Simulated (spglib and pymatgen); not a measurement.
```
Hf3(Cu2Ge)2
1.0
    6.32400     0.00000     0.00000
   -3.16200     5.47674     0.00000
    0.00000     0.00000     3.97975
Hf Cu Ge
3 4 2
Cartesian
 -1.86373   3.22808   1.98988
  3.72746   0.00000   1.98988
  1.29827   2.24867   1.98988
  0.00000   0.00000   1.98988
  1.51368   0.00000   0.00000
  2.40516   4.16586   0.00000
 -0.75684   1.31088   0.00000
  3.16200   1.82558   0.00000
  0.00000   3.65116   0.00000
```

Question: Compute the reciprocal basis b1, b2, b3 (a_i·b_j = 2π δ_ij).

Answer: rows in 1/Å:
```
0.9935  0.5736  0.0000
0.0000  1.1472  0.0000
0.0000  0.0000  1.5788
```

Zone volume 1.800 Å⁻³.

Question: How many irreducible k-points remain of a Γ-centred 12×12×12 mesh, with time reversal?

Answer: 133 of 1728.

The structure is the DFT-relaxed one (GGA, GGA+U or r2SCAN) of Materials Project entry mp-10379. By spglib and pymatgen, symprec 0.01 Å.
